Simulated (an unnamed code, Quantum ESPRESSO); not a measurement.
# Band edges of 1T-SbTeCl, 1 layer under strain, part 2 of 2

Wanted: deformation of the bands of 1T-SbTeCl, 1 layer, driven from Python.

Quantum ESPRESSO 7.5; plane-wave DFT, PBE, GBRV ultrasoft pseudopotentials; geometry by the unnamed code with PAW datasets.

So far: Starting point; Geometry from the unnamed code.

### Step 3. Running the series

Under ESM bc1 levels count from the vacuum, or from the mean of the two vacuum levels where the sheet has a dipole, so band edges at unlike strains can be compared.

Level of this step: plane-wave DFT, PBE, GBRV ultrasoft pseudopotentials (Quantum ESPRESSO 7.5).

The input, run.py:

```python
import json
import numpy as np
from ase import Atoms
from ase.calculators.espresso import Espresso, EspressoProfile

profile = EspressoProfile(command='mpirun -n 4 pw.x -nk 4', pseudo_dir='../pseudo')
pseudopotentials = {'Cl': 'cl_pbe_v1.4.uspp.F.UPF', 'Sb': 'sb_pbe_v1.4.uspp.F.UPF', 'Te': 'te_pbe_v1.uspp.F.UPF'}
system = {'ecutwfc': 40, 'ecutrho': 200, 'occupations': 'smearing', 'smearing': 'fd', 'degauss': 0.002}


def calculator(name, kpts, **extra):
    data = dict(control=dict(tprnfor=True, verbosity='high', disk_io='none'),
                system=system | extra,
                electrons=dict(conv_thr=1e-09, mixing_beta=0.4, mixing_mode='plain',
                               electron_maxstep=100))
    return Espresso(profile=profile, directory=name, pseudopotentials=pseudopotentials, kpts=kpts, input_data=data)


def centre(atoms):
    z = atoms.positions[:, 2]
    atoms.positions[:, 2] -= (z.max() + z.min()) / 2  # ESM wants the slab about z = 0
    return atoms

sheet = Atoms(
    ['Cl', 'Sb', 'Te'],
    scaled_positions=[
        [0.6666666667, 0.3333333333, 0.4039609500],
        [0.0000000000, 0.0000000000, 0.4923243700],
        [0.3333333333, 0.6666666667, 0.5895726963]],
    cell=[
        [4.203178466043, 0.000000000000, 0.000000000000],
        [-2.101589233021, 3.640059328233, 0.000000000000],
        [0.000000000000, 0.000000000000, 17.878935237200]],
    pbc=True)

rows = []
for strain in [-0.03, -0.015, 0.0, 0.015, 0.03]:
    atoms = sheet.copy()
    atoms.set_cell(sheet.cell.array * [[1 + strain], [1 + strain], [1]], scale_atoms=True)
    atoms = centre(atoms)
    atoms.calc = calculator(f's{strain:+.3f}', (12, 12, 1), assume_isolated='esm', esm_bc='bc1', nbnd=18)
    energy = atoms.get_potential_energy()
    levels = np.array([atoms.calc.get_eigenvalues(kpt=i) for i in range(len(atoms.calc.get_ibz_k_points()))])
    top, bottom = levels[:, 13].max(), levels[:, 14].min()
    direct = (levels[:, 14] - levels[:, 13]).min()
    rows.append([strain, energy, top, bottom, direct])
    print(f'strain {strain:+.3f}: E = {energy:.5f} eV, valence top {top:.3f}, conduction bottom {bottom:.3f}, '
          f'gap {bottom - top:.3f}, least direct gap {direct:.3f} eV')

x, energy, top, bottom, direct = np.array(rows).T
area = np.linalg.norm(np.cross(*sheet.cell[:2]))
stiffness = np.polyfit(x, energy, 2)[0] / area * 16.0218  # C11 + C12, heights clamped
print(f'valence and conduction edges move by {np.polyfit(x, top, 1)[0]:.2f} and {np.polyfit(x, bottom, 1)[0]:.2f} eV per unit biaxial strain')
print(f'C11 + C12 with clamped heights: {stiffness:.1f} N/m')
json.dump(dict(rows=rows, stiffness=stiffness), open('result.json', 'w'))
```

The run is started by

```bash
OMP_NUM_THREADS=1 python run.py
```

Output:

```text
strain -0.030: E = -3331.18890 eV, valence top -5.973, conduction bottom -4.241, gap 1.732, least direct gap 2.101 eV
strain -0.015: E = -3331.23501 eV, valence top -6.084, conduction bottom -4.435, gap 1.648, least direct gap 2.018 eV
strain +0.000: E = -3331.25009 eV, valence top -6.184, conduction bottom -4.613, gap 1.572, least direct gap 1.941 eV
strain +0.015: E = -3331.23743 eV, valence top -6.275, conduction bottom -4.775, gap 1.500, least direct gap 1.842 eV
strain +0.030: E = -3331.20003 eV, valence top -6.356, conduction bottom -4.923, gap 1.433, least direct gap 1.736 eV
valence and conduction edges move by -6.38 and -11.36 eV per unit biaxial strain
C11 + C12 with clamped heights: 64.7 N/m
```

The input that ASE wrote for the first run, and its log:

```
&CONTROL
   verbosity        = 'high'
   tprnfor          = .true.
   disk_io          = 'none'
   pseudo_dir       = '../pseudo'
/
&SYSTEM
   nbnd             = 18
   ecutwfc          = 40
   ecutrho          = 200
   occupations      = 'smearing'
   degauss          = 0.002
   smearing         = 'fd'
   assume_isolated  = 'esm'
   esm_bc           = 'bc1'
   ntyp             = 3
   nat              = 3
   ibrav            = 0
/
&ELECTRONS
   electron_maxstep = 100
   conv_thr         = 1e-09
   mixing_mode      = 'plain'
   mixing_beta      = 0.4
/
&IONS
/
&CELL
/
&FCP
/
&RISM
/
ATOMIC_SPECIES
Cl 35.45 cl_pbe_v1.4.uspp.F.UPF
Sb 121.76 sb_pbe_v1.4.uspp.F.UPF
Te 127.6 te_pbe_v1.uspp.F.UPF

K_POINTS automatic
12 12 1  0 0 0

CELL_PARAMETERS angstrom
4.07708311206171 0.00000000000000 0.00000000000000
-2.03854155603037 3.53085754838601 0.00000000000000
0.00000000000000 0.00000000000000 17.87893523720000

ATOMIC_POSITIONS angstrom
Cl 2.0385415562 1.1769525160 -1.6592701957  
Sb 0.0000000000 0.0000000000 -0.0794263322  
Te -0.0000000002 2.3539050324 1.6592701957
```

```text
Program PWSCF v.7.5 starts
[citation notice left out]

     Parallel version (MPI & OpenMP), running on       4 processor cores
     Number of MPI processes:                 4
     Threads/MPI process:                     1

     MPI processes distributed on     1 nodes
[... 1 line left out ...]

Warning: card &CELL ignored
Warning: card &FCP ignored
Warning: card &RISM ignored

     Current dimensions of program PWSCF are:
     Max number of different atomic species (ntypx) = 10
     Max number of k-points (npk) =  40000
     Max angular momentum in pseudopotentials (lmaxx) =  4
     Message from routine setup:
     using ibrav=0 with symmetry is DISCOURAGED, use correct ibrav instead

     K-points division:     npool     =       4
     Subspace diagonalization in iterative solution of the eigenvalue problem:
     a serial algorithm will be used

     G-vector sticks info
     --------------------
     sticks:   dense  smooth     PW     G-vecs:    dense   smooth      PW
     Sum         823     649    199                82971    59357    9571

     Using Slab Decomposition

     bravais-lattice index     =            0
     lattice parameter (alat)  =       7.7046  a.u.
     unit-cell volume          =    1736.8728 (a.u.)^3
     number of atoms/cell      =            3
     number of atomic types    =            3
     number of electrons       =        28.00
     number of Kohn-Sham states=           18
     kinetic-energy cutoff     =      40.0000  Ry
     charge density cutoff     =     200.0000  Ry
     scf convergence threshold =      1.0E-09
     mixing beta               =       0.4000
     number of iterations used =            8  plain     mixing
     Exchange-correlation= SLA  PW   PBE  PBE
                           (   1   4   3   4   0   0   0)

     Effective Screening Medium Method
     =================================
     Boundary Conditions: Vacuum-Slab-Vacuum
     total charge in unit cell        =   0.0000
     grid points for fit at edges     =        4

[... 10 lines left out ...]
     PseudoPot. # 1 for Cl read from file:
     ../pseudo/cl_pbe_v1.4.uspp.F.UPF
     Pseudo is Ultrasoft + core correction, Zval =  7.0
     Generated by new atomic code, or converted to UPF format
     Using radial grid of  909 points,  6 beta functions with:
                l(1) =   0
                l(2) =   0
                l(3) =   1
                l(4) =   1
                l(5) =   2
                l(6) =   2
     Q(r) pseudized with  8 coefficients,  rinner =    1.300   1.300   1.300
                                                       1.300   1.300

     PseudoPot. # 2 for Sb read from file:
     ../pseudo/sb_pbe_v1.4.uspp.F.UPF
     Pseudo is Ultrasoft + core correction, Zval = 15.0
     Generated by new atomic code, or converted to UPF format
     Using radial grid of  891 points,  6 beta functions with:
                l(1) =   0
[... 441 lines left out ...]

          k = 0.0000 0.0000 0.0000 (  7443 PWs)   bands (ev):

   -34.7347 -34.7347 -34.7222 -34.7202 -34.7202 -20.7119 -17.7567 -13.0384
    -8.3798  -8.3798  -8.1325  -6.4251  -6.3423  -6.3423  -4.2414  -3.3907
    -3.3907  -1.0800

     occupation numbers
     1.0000   1.0000   1.0000   1.0000   1.0000   1.0000   1.0000   1.0000
     1.0000   1.0000   1.0000   1.0000   1.0000   1.0000   0.0000   0.0000
     0.0000   0.0000

[... 144 lines left out ...]

     the Fermi energy is    -5.2503 ev

!    total energy              =    -244.83788970 Ry
     estimated scf accuracy    <          9.2E-11 Ry
     smearing contrib. (-TS)   =      -0.00000000 Ry
     internal energy E=F+TS    =    -244.83788970 Ry

     The total energy is F=E-TS. E is the sum of the following terms:
     one-electron contribution =     424.53529266 Ry
     hartree contribution      =    -211.31020294 Ry
     xc contribution           =     -67.90744489 Ry
     ewald contribution        =    -390.15553453 Ry

     convergence has been achieved in  17 iterations

     negative rho (up, down):  1.521E-02 0.000E+00

     Forces acting on atoms (cartesian axes, Ry/au):

     atom    1 type  1   force =     0.00000000   -0.00000000   -0.01294637
     atom    2 type  2   force =     0.00000000   -0.00000000   -0.00520742
     atom    3 type  3   force =     0.00000000    0.00000000    0.01817093
     The non-local contrib.  to forces
     atom    1 type  1   force =     0.00000000    0.00000000    0.12520695
     atom    2 type  2   force =     0.00000000    0.00000000    0.33424455
     atom    3 type  3   force =     0.00000000   -0.00000000    0.16068179
     The ionic contribution  to forces
     atom    1 type  1   force =    -0.00000000    0.00000000  -32.07088776
     atom    2 type  2   force =     0.00000000   -0.00000000    2.41522820
     atom    3 type  3   force =     0.00000000   -0.00000000   29.65565956
     The local contribution  to forces
     atom    1 type  1   force =    -0.00000000    0.00000000   31.93500106
     atom    2 type  2   force =    -0.00000000    0.00000000   -2.75546208
     atom    3 type  3   force =     0.00000000   -0.00000000  -29.82755895
     The core correction contribution to forces
     atom    1 type  1   force =     0.00000000   -0.00000000   -0.00227646
     atom    2 type  2   force =    -0.00000000    0.00000000    0.00075961
     atom    3 type  3   force =    -0.00000000    0.00000000    0.02939540
     The Hubbard contrib.    to forces
     atom    1 type  1   force =     0.00000000    0.00000000    0.00000000
     atom    2 type  2   force =     0.00000000    0.00000000    0.00000000
     atom    3 type  3   force =     0.00000000    0.00000000    0.00000000
     The SCF correction term to forces
     atom    1 type  1   force =    -0.00000000    0.00000000    0.00000985
     atom    2 type  2   force =     0.00000000    0.00000000    0.00002229
     atom    3 type  3   force =    -0.00000000   -0.00000000   -0.00000686

     Total force =     0.022911     Total SCF correction =     0.000025
     Message from routine punch:
     Nothing written, as per user request (disk_io='none')

[... 1 line left out ...]

[... 1 line left out ...]

[... 1 line left out ...]

[... 3 lines left out ...]

[... 1 line left out ...]

[... 2 lines left out ...]

[... 1 line left out ...]

[... 1 line left out ...]

=------------------------------------------------------------------------------=
   JOB DONE.
=------------------------------------------------------------------------------=
```

Numbers from this step:

| Quantity | Value |
| --- | --- |
| biaxial stiffness | 64.74 N/m |

The band edge from the vacuum level by biaxial strain:

| biaxial strain (%) | valence top (eV) | conduction bottom (eV) |
| --- | --- | --- |
| -3.00 | -5.97 | -4.24 |
| -1.50 | -6.08 | -4.44 |
| 0.00 | -6.18 | -4.61 |
| 1.50 | -6.27 | -4.77 |
| 3.00 | -6.36 | -4.92 |

The gap by biaxial strain:

| biaxial strain (%) | on the mesh (eV) | least direct (eV) |
| --- | --- | --- |
| -3.00 | 1.73 | 2.10 |
| -1.50 | 1.65 | 2.02 |
| 0.00 | 1.57 | 1.94 |
| 1.50 | 1.50 | 1.84 |
| 3.00 | 1.43 | 1.74 |

Table of energy over the lowest by biaxial strain:

| biaxial strain (%) | energy over the lowest (meV) |
| --- | --- |
| -3.00 | 61.2 |
| -1.50 | 15.1 |
| 0.00 | 0 |
| 1.50 | 12.7 |
| 3.00 | 50.1 |

### Step 4. Running the series: PBE, PseudoDojo norm-conserving

Level of this step: plane-wave DFT, PBE, PseudoDojo norm-conserving pseudopotentials (Quantum ESPRESSO 7.5).

run.py, as its differences from the input of step 3:

```diff
@@ -6,4 +6,4 @@
 profile = EspressoProfile(command='mpirun -n 4 pw.x -nk 4', pseudo_dir='../pseudo')
-pseudopotentials = {'Cl': 'cl_pbe_v1.4.uspp.F.UPF', 'Sb': 'sb_pbe_v1.4.uspp.F.UPF', 'Te': 'te_pbe_v1.uspp.F.UPF'}
-system = {'ecutwfc': 40, 'ecutrho': 200, 'occupations': 'smearing', 'smearing': 'fd', 'degauss': 0.002}
+pseudopotentials = {'Cl': 'Cl.dojo-sr-pbe-0.4.1-standard.upf', 'Sb': 'Sb.dojo-sr-pbe-0.4.1-standard.upf', 'Te': 'Te.dojo-sr-pbe-0.4.1-standard.upf'}
+system = {'ecutwfc': 72, 'ecutrho': 288, 'occupations': 'smearing', 'smearing': 'fd', 'degauss': 0.002}
 
@@ -40,7 +40,7 @@
     atoms = centre(atoms)
-    atoms.calc = calculator(f's{strain:+.3f}', (12, 12, 1), assume_isolated='esm', esm_bc='bc1', nbnd=18)
+    atoms.calc = calculator(f's{strain:+.3f}', (12, 12, 1), assume_isolated='esm', esm_bc='bc1', nbnd=23)
     energy = atoms.get_potential_energy()
     levels = np.array([atoms.calc.get_eigenvalues(kpt=i) for i in range(len(atoms.calc.get_ibz_k_points()))])
-    top, bottom = levels[:, 13].max(), levels[:, 14].min()
-    direct = (levels[:, 14] - levels[:, 13]).min()
+    top, bottom = levels[:, 18].max(), levels[:, 19].min()
+    direct = (levels[:, 19] - levels[:, 18]).min()
     rows.append([strain, energy, top, bottom, direct])
```

The run is started by

```bash
OMP_NUM_THREADS=1 python run.py
```

Output:

```text
strain -0.030: E = -5775.87132 eV, valence top -5.978, conduction bottom -4.259, gap 1.719, least direct gap 2.086 eV
strain -0.015: E = -5775.91833 eV, valence top -6.089, conduction bottom -4.451, gap 1.638, least direct gap 2.005 eV
strain +0.000: E = -5775.93427 eV, valence top -6.189, conduction bottom -4.626, gap 1.562, least direct gap 1.929 eV
strain +0.015: E = -5775.92254 eV, valence top -6.279, conduction bottom -4.787, gap 1.492, least direct gap 1.834 eV
strain +0.030: E = -5775.88603 eV, valence top -6.360, conduction bottom -4.934, gap 1.426, least direct gap 1.729 eV
valence and conduction edges move by -6.36 and -11.24 eV per unit biaxial strain
C11 + C12 with clamped heights: 64.7 N/m
```

Numbers from this step:

* biaxial stiffness: 64.73 N/m

The band edge from the vacuum level by biaxial strain:

| biaxial strain (%) | valence top (eV) | conduction bottom (eV) |
| --- | --- | --- |
| -3.00 | -5.98 | -4.26 |
| -1.50 | -6.09 | -4.45 |
| 0.00 | -6.19 | -4.63 |
| 1.50 | -6.28 | -4.79 |
| 3.00 | -6.36 | -4.93 |

Table of gap by biaxial strain:

| biaxial strain (%) | on the mesh (eV) | least direct (eV) |
| --- | --- | --- |
| -3.00 | 1.72 | 2.09 |
| -1.50 | 1.64 | 2.01 |
| 0.00 | 1.56 | 1.93 |
| 1.50 | 1.49 | 1.83 |
| 3.00 | 1.43 | 1.73 |

Table of energy over the lowest by biaxial strain:

| biaxial strain (%) | energy over the lowest (meV) |
| --- | --- |
| -3.00 | 62.9 |
| -1.50 | 15.9 |
| 0.00 | 0 |
| 1.50 | 11.7 |
| 3.00 | 48.2 |

### Step 5. The arithmetic

Under equal strain ε in the plane, E = A (C11 + C12) ε². From the points at ±1.5 %: d²E/dε² = (15.08 + 12.66 − 2 × 0.00) meV / 0.015² = 123 eV, and 123/(2 × 15.300 Å²) × 16.02 = 65 N/m.

### Step 6. Summary of results

```
C11 + C12, heights clamped, PBE, GBRV ultrasoft                                                     : 65 N/m
gap on the mesh at zero strain, PBE, GBRV ultrasoft                                                 : 1.57 eV
valence top below the mean of the two vacuum levels at zero strain, PBE, GBRV ultrasoft             : 6.18 eV
shift of the valence top per unit biaxial strain, PBE, GBRV ultrasoft                               : -6.4 eV
shift of the conduction bottom per unit biaxial strain, PBE, GBRV ultrasoft                         : -11.4 eV
C11 + C12, heights clamped, PBE, PseudoDojo norm-conserving                                         : 65 N/m
gap on the mesh at zero strain, PBE, PseudoDojo norm-conserving                                     : 1.56 eV
valence top below the mean of the two vacuum levels at zero strain, PBE, PseudoDojo norm-conserving : 6.19 eV
shift of the valence top per unit biaxial strain, PBE, PseudoDojo norm-conserving                   : -6.4 eV
shift of the conduction bottom per unit biaxial strain, PBE, PseudoDojo norm-conserving             : -11.2 eV
```

What this shows: The sheet's biaxial stiffness comes to 65 N/m and its gap at zero strain to 1.57 eV (PBE, GBRV ultrasoft). From −3 % to +3 % the gap on the mesh goes from 1.73 to 1.43 eV; it is indirect at every strain. Heights are clamped under strain, which makes a sheet with several atomic planes too stiff. Semilocal gaps are too small. The sheet carries a dipole, so the two faces have unlike vacuum levels and the zero lies between them. Spin-orbit coupling is left out; depending on the atoms that carry the levels of interest, it can split and shift them by tens to hundreds of meV.

[Logs are printed without paths, hosts, clocks, repeated set-up lines and the standing remarks that a program may print on its own settings, such as how far it seeks lower states.]

[Hosts, paths, dates, database ids (printed as entryN), source tags and the programs' standing remarks are cut or masked in the printed files.]

[Maps of the electrostatic potential energy from the unnamed code leave out the sawtooth potential of an applied field or a dipole correction, so their vacuum need not be flat; planar profiles and work functions include it.]
